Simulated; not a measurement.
# (C≡C)3 chain with acetylide ends, between Ag (111) faces with adatoms

Where do the molecule's levels lie against the Fermi level, and what passes?

Program: an electronic-structure code. Level of theory: DFT PBE, plane waves, PAW; relaxation of a junction, electrodes held but for their tips, in the first sound run; inputs show where later runs differ. Results are calculated unless marked as measured.

**1. The structure**

The cell holds 57 atoms: 47 Ag and 10 C. Cell: a = 8.803 Å, b = 8.803 Å, c = 30.466 Å, α = 90.0°, β = 90.0°, γ = 60.0°. Electrodes: Ag (111) 3x3 face with an adatom; the apex atoms were set 16.425 Å apart; the free molecule is C#CC#CC#CC#CC#C. Regions: lower lead, 28 atoms (28 Ag); bridge, 10 atoms (10 C); upper lead, 19 atoms (19 Ag). The structure is stacked along c, and the current runs across the ab planes.

**2. Relaxation of the scattering region**

The bridge and the electrodes' tips relax, while 45 atoms stay at the lead's spacing, so that the ends still repeat as a lead.

input.yaml reads:

```yaml
crystal:
  lattice:
    - [8.8034794258, 0.0, 0.0]
    - [4.4017397129, 7.6240368244, 0.0]
    - [0.0, 0.0, 30.4657240636]
  atoms:
    - { symbol: Ag, position: [0.833333333, 0.833333333, 0.0] }
    - { symbol: Ag, position: [0.833333333, 0.166666667, 0.0] }
    - { symbol: Ag, position: [0.833333333, 0.5, 0.0] }
    - { symbol: Ag, position: [0.166666667, 0.833333333, 0.0] }
    - { symbol: Ag, position: [0.166666667, 0.166666667, 0.0] }
    - { symbol: Ag, position: [0.166666667, 0.5, 0.0] }
    - { symbol: Ag, position: [0.5, 0.833333333, 0.0] }
    - { symbol: Ag, position: [0.5, 0.166666667, 0.0] }
    - { symbol: Ag, position: [0.5, 0.5, 0.0] }
    - { symbol: Ag, position: [0.944444444, 0.944444444, 0.078645878] }
    - { symbol: Ag, position: [0.944444444, 0.277777778, 0.078645878] }
    - { symbol: Ag, position: [0.944444444, 0.611111111, 0.078645878] }
    - { symbol: Ag, position: [0.277777778, 0.944444444, 0.078645878] }
    - { symbol: Ag, position: [0.277777778, 0.277777778, 0.078645878] }
    - { symbol: Ag, position: [0.277777778, 0.611111111, 0.078645878] }
    - { symbol: Ag, position: [0.611111111, 0.944444444, 0.078645878] }
    - { symbol: Ag, position: [0.611111111, 0.277777778, 0.078645878] }
    - { symbol: Ag, position: [0.611111111, 0.611111111, 0.078645878] }
    - { symbol: Ag, position: [0.055555556, 0.055555556, 0.157291756] }
    - { symbol: Ag, position: [0.055555556, 0.388888889, 0.157291756] }
    - { symbol: Ag, position: [0.055555556, 0.722222222, 0.157291756] }
    - { symbol: Ag, position: [0.388888889, 0.055555556, 0.157291756] }
    - { symbol: Ag, position: [0.388888889, 0.388888889, 0.157291756] }
    - { symbol: Ag, position: [0.388888889, 0.722222222, 0.157291756] }
    - { symbol: Ag, position: [0.722222222, 0.055555556, 0.157291756] }
    - { symbol: Ag, position: [0.722222222, 0.388888889, 0.157291756] }
    - { symbol: Ag, position: [0.722222222, 0.722222222, 0.157291756] }
    - { symbol: Ag, position: [0.5, 0.5, 0.230432422] }
    - { symbol: C, position: [0.500000113, 0.499999969, 0.300434041] }
    - { symbol: C, position: [0.500000165, 0.499999966, 0.339823433] }
    - { symbol: C, position: [0.500000219, 0.499999972, 0.390371952] }
    - { symbol: C, position: [0.500000249, 0.499999972, 0.429761653] }
    - { symbol: C, position: [0.500000265, 0.499999965, 0.480305323] }
    - { symbol: C, position: [0.50000026, 0.499999959, 0.519694676] }
    - { symbol: C, position: [0.500000233, 0.499999952, 0.570238346] }
    - { symbol: C, position: [0.500000202, 0.499999947, 0.609628048] }
    - { symbol: C, position: [0.500000147, 0.499999951, 0.660176567] }
    - { symbol: C, position: [0.500000093, 0.499999968, 0.699565959] }
    - { symbol: Ag, position: [0.5, 0.5, 0.769567578] }
    - { symbol: Ag, position: [0.277777778, 0.277777778, 0.842708244] }
    - { symbol: Ag, position: [0.277777778, 0.611111111, 0.842708244] }
    - { symbol: Ag, position: [0.277777778, 0.944444444, 0.842708244] }
    - { symbol: Ag, position: [0.611111111, 0.277777778, 0.842708244] }
    - { symbol: Ag, position: [0.611111111, 0.611111111, 0.842708244] }
    - { symbol: Ag, position: [0.611111111, 0.944444444, 0.842708244] }
    - { symbol: Ag, position: [0.944444444, 0.277777778, 0.842708244] }
    - { symbol: Ag, position: [0.944444444, 0.611111111, 0.842708244] }
    - { symbol: Ag, position: [0.944444444, 0.944444444, 0.842708244] }
    - { symbol: Ag, position: [0.388888889, 0.388888889, 0.921354122] }
    - { symbol: Ag, position: [0.388888889, 0.722222222, 0.921354122] }
    - { symbol: Ag, position: [0.388888889, 0.055555556, 0.921354122] }
    - { symbol: Ag, position: [0.722222222, 0.388888889, 0.921354122] }
    - { symbol: Ag, position: [0.722222222, 0.722222222, 0.921354122] }
    - { symbol: Ag, position: [0.722222222, 0.055555556, 0.921354122] }
    - { symbol: Ag, position: [0.055555556, 0.388888889, 0.921354122] }
    - { symbol: Ag, position: [0.055555556, 0.722222222, 0.921354122] }
    - { symbol: Ag, position: [0.055555556, 0.055555556, 0.921354122] }
kpoints:
  mp_grid: { grid: [2, 2, 1] }
scf:
  occupations: { method: fermi_dirac, width: 0.1 }
hamiltonian:
  xc: pbe
relax:
  constraints:
    - { sites: [0, 1, 2, 3, 4, 5, 6, 7, 8, 9, 10, 11, 12, 13, 14, 15, 16, 17, 18, 19, 20, 21, 22, 23, 24, 25, 26, 39, 40, 41, 42, 43, 44, 45, 46, 47, 48, 49, 50, 51, 52, 53, 54, 55, 56] }
  f_tol: 0.05
  max_steps: 35
```

The run is started by

```console
dft run input.yaml --threads 4 --pin off --max-ram 16384MiB --backend cpu --events-out ev --progress --plain --runs-dir out
```

Numbers of over 12 decimals in the logs are rounded to 6 here.

The program printed:

```text
Warning: the atoms were moved onto the symmetric positions of the space group found under crystal.symmetry.tolerance 1.0e-5 (fractional; no operation is sought that the atoms, as they stand in a round, miss by more than twice it, and no atom is moved by as much as it), and the run uses the moved positions. Before a round's move an operation carried an atom to 3.82e-6 Å from where it should land, the largest such dist [...]
Engine: dft, aarch64-unknown-linux-gnu
Pseudopotentials: kind: paw
Pseudopotential: Ag, paw, valence charge 19, recommended cutoff 420 eV (normal), Ag.paw
Pseudopotential: C, paw, valence charge 4, recommended cutoff 420 eV (normal), C.paw
Functional definition: PBE
  parameter kappa = 0.804
  parameter beta = 0.066725
  exchange = pbe_x(kappa = kappa, mu = beta*pi^2/3)
  correlation = pbe_c(beta = beta)
Crystal: 57 atoms, lattice volume = 2044.800 Å³
Basis set: ecut = 420 eV, 39971 PW (Γ), exchange–correlation on 120×120×432 points (8 copies of the dense FFT grid, shifted against one another)
Bands: 560, of which v1, the nominal top of the filled ones, is band 467 counted from 1 (466 counted from 0)
Symmetry: 12 space group operations
Space group: P-3m1 (ITA 164), of the structure as read, at distance tolerance 1.3e-4 Å
k-points: 2 of 4
Non-local potential: Ag, projectors of the file, l = 0: 3, l = 1: 2, l = 2: 2, l = 3: 1
Non-local potential: C, projectors of the file, l = 0: 2, l = 1: 2, l = 2: 1
PAW form: soft (Blöchl's): semilocal exchange-correlation on the pseudo side does not see the compensation charge
PAW one-centre angular grid: Ag, 590 points (default); XC on 64 Gauss nodes
PAW one-centre angular grid: C, 110 points (default); XC on 64 Gauss nodes
Initial density: superposition of atomic densities (neutral atoms: chi_scale 0, normalization atom), corrected by the library's trained network
Initial wavefunctions: pseudopotential atomic-orbital guess
Functional: x = pbe(κ = 0.804, μ = 0.219515), c = pbe(β = 0.066725)
SCF iter   1: F=—  HF=-359242.808589 eV  |F-HF|=—  |Δ(HF+E_count)|=         —  Δρ=3.78e-3  dr2=3.07e0  ethr=1.77e-3  ⟨swp⟩=6.0  Hψ=4237  notcnv=0  defer=74
preconditioner: auto → LDOS  [metal: Δε(μ)=0.128 eV  Ē_g=9.022 eV  σ=0.100 eV  W_gap=0.31  n_scr=472 (ndim 8)  ℏωp=19.4 eV  f_vac=0.505  D(μ)=23.30/eV (n_scr^D=84)  β→1.0]
SCF iter   2: F=—  HF=-359247.053658 eV  |F-HF|=—  |Δ(HF+E_count)|=    4.25e0  Δρ=2.36e-2  dr2=2.25e2  ethr=3.29e-4  ⟨swp⟩=2.5  Hψ=1881  notcnv=0  defer=139  recentre
SCF iter   3: F=—  HF=-359242.691895 eV  |F-HF|=—  |Δ(HF+E_count)|=    4.36e0  Δρ=3.22e-3  dr2=2.56e0  ethr=3.29e-4  ⟨swp⟩=2.0  Hψ=1878  notcnv=0  defer=119
SCF iter   4: F=—  HF=-359242.543692 eV  |F-HF|=—  |Δ(HF+E_count)|=   1.48e-1  Δρ=2.62e-3  dr2=2.15e0  ethr=2.75e-4  ⟨swp⟩=1.0  Hψ=1288  notcnv=0  defer=124
SCF iter   5: F=—  HF=-359242.280065 eV  |F-HF|=—  |Δ(HF+E_count)|=   2.64e-1  Δρ=1.88e-3  dr2=1.40e0  ethr=2.31e-4  ⟨swp⟩=1.0  Hψ=1288  notcnv=0  defer=129
SCF iter   6: F=—  HF=-359242.078407 eV  |F-HF|=—  |Δ(HF+E_count)|=   2.02e-1  Δρ=1.32e-3  dr2=8.01e-1  ethr=1.50e-4  ⟨swp⟩=2.0  Hψ=1061  notcnv=0  defer=129
SCF iter   7: F=—  HF=-359241.941903 eV  |F-HF|=—  |Δ(HF+E_count)|=   1.37e-1  Δρ=4.70e-4  dr2=1.29e-2  ethr=8.58e-5  ⟨swp⟩=1.0  Hψ=1288  notcnv=0  defer=132
SCF iter   8: F=—  HF=-359241.946377 eV  |F-HF|=—  |Δ(HF+E_count)|=   4.47e-3  Δρ=3.83e-4  dr2=4.32e-2  ethr=1.38e-6  ⟨swp⟩=2.0  Hψ=1843  notcnv=0  defer=131
SCF iter   9: F=—  HF=-359241.944549 eV  |F-HF|=—  |Δ(HF+E_count)|=   1.83e-3  Δρ=2.41e-4  dr2=1.75e-2  ethr=1.38e-6  ⟨swp⟩=2.0  Hψ=1536  notcnv=0  defer=131
SCF iter  10: F=—  HF=-359241.944050 eV  |F-HF|=—  |Δ(HF+E_count)|=   4.99e-4  Δρ=1.29e-4  dr2=5.06e-3  ethr=1.38e-6  ⟨swp⟩=1.0  Hψ=1056  notcnv=0  defer=131
SCF iter  11: F=—  HF=-359241.943971 eV  |F-HF|=—  |Δ(HF+E_count)|=   7.91e-5  Δρ=9.19e-5  dr2=3.28e-3  ethr=5.42e-7  ⟨swp⟩=1.0  Hψ=985  notcnv=0  defer=131
SCF iter  12: F=—  HF=-359241.943831 eV  |F-HF|=—  |Δ(HF+E_count)|=   1.40e-4  Δρ=1.27e-5  dr2=4.41e-5  ethr=3.52e-7  ⟨swp⟩=1.0  Hψ=985  notcnv=0  defer=131
SCF iter  13: F=-359241.943783 eV  HF=-359241.943831 eV  |F-HF|=4.81e-5  |Δ(HF+E_count)|=   6.93e-7  Δρ=1.12e-5  dr2=4.89e-5  ethr=4.73e-9  ⟨swp⟩=3.5  Hψ=2527  notcnv=0
SCF 1 converged in 13 iterations: F = -359241.943783 eV  dr2 = 4.89e-5
  greatest PAW one-centre occupation: 1.000 electrons in one spin orbital (limit 2), on the Ag atom at site 4 (counted from 0), in its partial waves of l = 0
relax step   1: F+E_penalty+E_count = -359241.94378333 eV  Δ(F+E_penalty+E_count) = +0.000e0 eV  max|allowed force component| = 8.553e0 eV/Å  Δτ_max = 0.0000 Å  (13 SCF iters, dr2 threshold 6.25e-5 eV, accepted)
Initial density: handed on by an earlier stage of this run
Initial wavefunctions: those handed on with the density
SCF iter   1: F=—  HF=-359246.031082 eV  |F-HF|=—  |Δ(HF+E_count)|=         —  Δρ=1.96e-2  dr2=5.41e1  ethr=3.10e-3  ⟨swp⟩=5.0  Hψ=3218  notcnv=0  defer=47
preconditioner: auto → LDOS  [metal: Δε(μ)=0.142 eV  Ē_g=9.401 eV  σ=0.100 eV  W_gap=0.33  n_scr=472 (ndim 8)  ℏωp=19.4 eV  f_vac=0.504  D(μ)=30.93/eV (n_scr^D=154)  β→1.0]
SCF iter   2: F=—  HF=-359244.409194 eV  |F-HF|=—  |Δ(HF+E_count)|=    1.62e0  Δρ=6.31e-3  dr2=1.59e0  ethr=3.10e-3  ⟨swp⟩=2.0  Hψ=1891  notcnv=0  defer=114
SCF iter   3: F=—  HF=-359244.450903 eV  |F-HF|=—  |Δ(HF+E_count)|=   4.17e-2  Δρ=3.14e-3  dr2=1.91e0  ethr=1.70e-4  ⟨swp⟩=3.0  Hψ=1886  notcnv=0  defer=130
SCF iter   4: F=—  HF=-359244.259378 eV  |F-HF|=—  |Δ(HF+E_count)|=   1.92e-1  Δρ=2.02e-3  dr2=1.40e-1  ethr=1.70e-4  ⟨swp⟩=2.0  Hψ=1877  notcnv=0  defer=124
SCF iter   5: F=—  HF=-359244.248280 eV  |F-HF|=—  |Δ(HF+E_count)|=   1.11e-2  Δρ=8.30e-4  dr2=2.78e-1  ethr=1.51e-5  ⟨swp⟩=2.0  Hψ=1542  notcnv=0  defer=124
SCF iter   6: F=—  HF=-359244.237657 eV  |F-HF|=—  |Δ(HF+E_count)|=   1.06e-2  Δρ=2.40e-4  dr2=2.04e-2  ethr=1.51e-5  ⟨swp⟩=1.0  Hψ=1288  notcnv=0  defer=124
SCF iter   7: F=—  HF=-359244.240350 eV  |F-HF|=—  |Δ(HF+E_count)|=   2.69e-3  Δρ=2.13e-4  dr2=1.51e-2  ethr=2.18e-6  ⟨swp⟩=2.0  Hψ=995  notcnv=0  defer=124
SCF iter   8: F=—  HF=-359244.239951 eV  |F-HF|=—  |Δ(HF+E_count)|=   3.99e-4  Δρ=8.58e-5  dr2=2.56e-3  ethr=1.62e-6  ⟨swp⟩=1.0  Hψ=985  notcnv=0  defer=124
SCF iter   9: F=—  HF=-359244.239868 eV  |F-HF|=—  |Δ(HF+E_count)|=   8.34e-5  Δρ=2.28e-5  dr2=1.23e-4  ethr=2.75e-7  ⟨swp⟩=1.5  Hψ=987  notcnv=0  defer=124
SCF iter  10: F=-359244.239846 eV  HF=-359244.239863 eV  |F-HF|=1.71e-5  |Δ(HF+E_count)|=   5.49e-6  Δρ=7.48e-6  dr2=1.74e-5  ethr=1.07e-8  ⟨swp⟩=2.0  Hψ=3506  notcnv=0
SCF 2 converged in 10 iterations: F = -359244.239846 eV  dr2 = 1.74e-5
[...]
SCF converged after 7 iterations
Free energy (F): -359244.838772 eV
Harris-Foulkes:  -359244.838772 eV  (|F-HF|=3.24e-8)
Internal energy: -359243.870771 eV  (E = F + TS)
E sigma→0 (E₀):  -359244.354772 eV
Entropy (-TS):   -0.968001 eV (-16.982 meV/atom)
Fermi energy:    3.985100 eV
--- Per-component energies (eV) ---
  E_band       = -22863.329725
  E_kinetic    = 25634.210479
  E_local      = -1837393.247318  (includes V_loc(G=0)·N_el)
  E_nonlocal   = 4051.324921
  E_hartree    = 907926.781519
  E_xc         = -9128.544963
  E_vxc        = -11577.673034  (∫ρ·V_xc dr)
  E_paw        = -184400.273862  (= ΣΔE_a)
  E_vpaw       = -19431.451595  (= ΣTr[D̂ρ^β])
  E_aug_tail   = 0.015349  (compensation charges beyond the density's cutoff)
  E_ewald      = 734065.863104
  E_smearing   = -0.968001  (= −TS)
  E_closure    = -0.000000  (closes the sum)
  Σ components = -359244.838772   (vs F -359244.838772, Δ=0.00e0)
--- Forces (eV/Å), atoms counted from 1 ---
  atom   1  Ag     0.00000000    -0.00000000    -0.00177918
  atom   2  Ag     0.01199785    -0.02078089     0.00000000
  atom   3  Ag     0.02399571    -0.00000000     0.00000000
  atom   4  Ag    -0.01199785     0.02078089    -0.00000000
  atom   5  Ag    -0.00000000     0.00000000     0.00177918
  atom   6  Ag    -0.02399571     0.00000000     0.00000000
  atom   7  Ag     0.01199785     0.02078089    -0.00000000
  atom   8  Ag    -0.01199785    -0.02078089     0.00000000
  atom   9  Ag     0.00000000     0.00000000     0.00000000
  atom  10  Ag    -0.00595482    -0.00343802    -0.05388058
  atom  11  Ag    -0.03101968     0.01790922    -0.05532081
  atom  12  Ag    -0.00000000     0.00687603    -0.05388058
  atom  13  Ag     0.00000000    -0.03581844    -0.05532081
  atom  14  Ag     0.03101968     0.01790922    -0.05532081
  atom  15  Ag    -0.00639326     0.00369115    -0.16822175
  atom  16  Ag     0.00595482    -0.00343802    -0.05388058
  atom  17  Ag    -0.00000000    -0.00738230    -0.16822175
  atom  18  Ag     0.00639326     0.00369115    -0.16822175
  atom  19  Ag     0.00011746     0.00006782    -0.04258082
  atom  20  Ag    -0.00000000    -0.00013563    -0.04258082
  atom  21  Ag     0.02039538    -0.01177528     0.02193786
  atom  22  Ag    -0.00011746     0.00006782    -0.04258082
  atom  23  Ag     0.18072514     0.10434171     0.28436366
  atom  24  Ag    -0.00000000    -0.20868342     0.28436366
  atom  25  Ag    -0.00000000     0.02355055     0.02193786
  atom  26  Ag    -0.18072514     0.10434171     0.28436366
  atom  27  Ag    -0.02039538    -0.01177528     0.02193786
  atom  28  Ag    -0.00000000    -0.00000000     0.00027159
  atom  29  C     -0.00000000    -0.00000000     0.00439724
  atom  30  C      0.00000000     0.00000000    -0.00434304
  atom  31  C      0.00000000     0.00000000     0.02527979
  atom  32  C     -0.00000000    -0.00000000    -0.02892714
  atom  33  C      0.00000000    -0.00000000     0.02558173
  atom  34  C      0.00000000     0.00000000    -0.02558173
  atom  35  C     -0.00000000     0.00000000     0.02892714
  atom  36  C     -0.00000000    -0.00000000    -0.02527979
  atom  37  C     -0.00000000    -0.00000000     0.00434304
  atom  38  C      0.00000000     0.00000000    -0.00439724
  atom  39  Ag     0.00000000     0.00000000    -0.00027159
  atom  40  Ag     0.02039538     0.01177528    -0.02193786
[...]
atom  46  Ag    -0.02039538     0.01177528    -0.02193786
  atom  47  Ag    -0.00000000     0.00013563     0.04258082
  atom  48  Ag    -0.00011746    -0.00006782     0.04258082
  atom  49  Ag    -0.00639326    -0.00369115     0.16822175
  atom  50  Ag     0.00000000     0.00738230     0.16822175
  atom  51  Ag    -0.00595482     0.00343802     0.05388058
  atom  52  Ag     0.00639326    -0.00369115     0.16822175
  atom  53  Ag    -0.03101968    -0.01790922     0.05532081
  atom  54  Ag    -0.00000000     0.03581844     0.05532081
  atom  55  Ag    -0.00000000    -0.00687603     0.05388058
  atom  56  Ag     0.03101968    -0.01790922     0.05532081
  atom  57  Ag     0.00595482     0.00343802     0.05388058
  max |Σ_I F_I| component: 2.15e-16 eV/Å
--- Relaxed structure (6 steps of the walk, 6 accepted, 0 SCFs on fresh bases) ---
  F+E_penalty+E_count = -359244.83877181 eV   max|allowed force component| = 2.893e-2 eV/Å
  atoms:
    - { symbol: Ag, position: [0.833333, 0.833333, -8.03450872607822e-18] }
    - { symbol: Ag, position: [0.833333333, 0.166667, -8.03450872607822e-18] }
    - { symbol: Ag, position: [0.833333, 0.500000, -8.03450872607822e-18] }
    - { symbol: Ag, position: [0.166666667, 0.833333, -8.03450872607822e-18] }
    - { symbol: Ag, position: [0.166667, 0.166667, -8.03450872607822e-18] }
    - { symbol: Ag, position: [0.166667, 0.500000, -8.03450872607822e-18] }
    - { symbol: Ag, position: [0.5, 0.833333, -8.03450872607822e-18] }
    - { symbol: Ag, position: [0.500000, 0.166667, -8.03450872607822e-18] }
    - { symbol: Ag, position: [0.5, 0.500000, -8.03450872607822e-18] }
    - { symbol: Ag, position: [0.944444, 0.944444, 0.078646] }
    - { symbol: Ag, position: [0.944444, 0.277778, 0.078646] }
    - { symbol: Ag, position: [0.944444, 0.611111, 0.078646] }
    - { symbol: Ag, position: [0.277777778, 0.944444444, 0.078646] }
    - { symbol: Ag, position: [0.277777778, 0.277778, 0.078646] }
    - { symbol: Ag, position: [0.277778, 0.611111111, 0.078646] }
    - { symbol: Ag, position: [0.611111, 0.944444, 0.078646] }
    - { symbol: Ag, position: [0.611111111, 0.277778, 0.078646] }
    - { symbol: Ag, position: [0.611111, 0.611111111, 0.078646] }
    - { symbol: Ag, position: [0.055556, 0.055556, 0.157292] }
    - { symbol: Ag, position: [0.055556, 0.388889, 0.157292] }
    - { symbol: Ag, position: [0.055556, 0.722222, 0.157292] }
    - { symbol: Ag, position: [0.388889, 0.055556, 0.157292] }
    - { symbol: Ag, position: [0.388889, 0.388888889, 0.157292] }
    - { symbol: Ag, position: [0.388888889, 0.722222222, 0.157292] }
    - { symbol: Ag, position: [0.722222, 0.055556, 0.157292] }
    - { symbol: Ag, position: [0.722222222, 0.388888889, 0.157292] }
    - { symbol: Ag, position: [0.722222, 0.722222, 0.157292] }
    - { symbol: Ag, position: [0.5, 0.500000, 0.239364] }
    - { symbol: C, position: [0.5, 0.500000, 0.308836] }
    - { symbol: C, position: [0.5, 0.500000, 0.350198] }
    - { symbol: C, position: [0.5, 0.500000, 0.394280] }
    - { symbol: C, position: [0.5, 0.500000, 0.435635] }
    - { symbol: C, position: [0.5, 0.500000, 0.479274] }
    - { symbol: C, position: [0.5, 0.500000, 0.520726] }
    - { symbol: C, position: [0.5, 0.500000, 0.564365] }
    - { symbol: C, position: [0.5, 0.500000, 0.605720] }
    - { symbol: C, position: [0.5, 0.500000, 0.649802] }
    - { symbol: C, position: [0.5, 0.500000, 0.691164] }
    - { symbol: Ag, position: [0.5, 0.500000, 0.760636] }
    - { symbol: Ag, position: [0.277777778, 0.277778, 0.842708] }
    - { symbol: Ag, position: [0.277778, 0.611111111, 0.842708] }
    - { symbol: Ag, position: [0.277777778, 0.944444444, 0.842708] }
    - { symbol: Ag, position: [0.611111111, 0.277778, 0.842708] }
    - { symbol: Ag, position: [0.611111, 0.611111111, 0.842708] }
    - { symbol: Ag, position: [0.611111, 0.944444, 0.842708] }
    - { symbol: Ag, position: [0.944444, 0.277778, 0.842708] }
    - { symbol: Ag, position: [0.944444, 0.611111, 0.842708] }
    - { symbol: Ag, position: [0.944444, 0.944444, 0.842708] }
    - { symbol: Ag, position: [0.388889, 0.388888889, 0.921354] }
    - { symbol: Ag, position: [0.388888889, 0.722222222, 0.921354] }
    - { symbol: Ag, position: [0.388889, 0.055556, 0.921354] }
    - { symbol: Ag, position: [0.722222222, 0.388888889, 0.921354] }
    - { symbol: Ag, position: [0.722222, 0.722222, 0.921354] }
    - { symbol: Ag, position: [0.722222, 0.055556, 0.921354] }
    - { symbol: Ag, position: [0.055556, 0.388889, 0.921354] }
    - { symbol: Ag, position: [0.055556, 0.722222, 0.921354] }
    - { symbol: Ag, position: [0.055556, 0.055556, 0.921354] }
```

Run time: 4.6 min. Hardware: 4 threads of Arm Neoverse V2, shared host; peak memory 8.1 GiB.

The steps of the relaxation:

```tsv
step	energy less that of the first step (eV)	largest force component (eV/Å)
1	0.0000	8.5532
2	-2.2961	4.3249
3	-2.6748	2.3964
4	-2.8454	0.7053
5	-2.8939	0.1858
6	-2.8950	0.0289
```

Forces are held to the 12 operations that the run works with; a distortion that breaks them can't arise in this run.

The atoms that moved most (Å):

```tsv
atom	dx	dy	dz	length
C30	0.000	0.000	0.316	0.316
C37	0.000	0.000	-0.316	0.316
Ag28	0.000	0.000	0.272	0.272
Ag39	0.000	0.000	-0.272	0.272
C29	0.000	0.000	0.256	0.256
C38	0.000	0.000	-0.256	0.256
C32	0.000	0.000	0.179	0.179
C35	0.000	0.000	-0.179	0.179
```

Numbers from this step:

| Item | Value |
| --- | --- |
| energy at zero smearing | -359244.3548 eV |

The largest force component on a free atom ends at 0.029 eV/Å, under the limit of 0.05. The apex atoms end 15.88 Å apart, and their nearest bridge atoms lie at 2.12 Å (Ag–C) and 2.12 Å (Ag–C).

[end of part 1 of 3]

[Logs are printed without paths, hosts, clocks, repeated set-up lines and the standing remarks that a program may print on its own settings, such as how far it seeks lower states.]

[Hosts, paths, dates, database ids (printed as entryN), source tags and the programs' standing remarks are cut or masked in the printed files.]
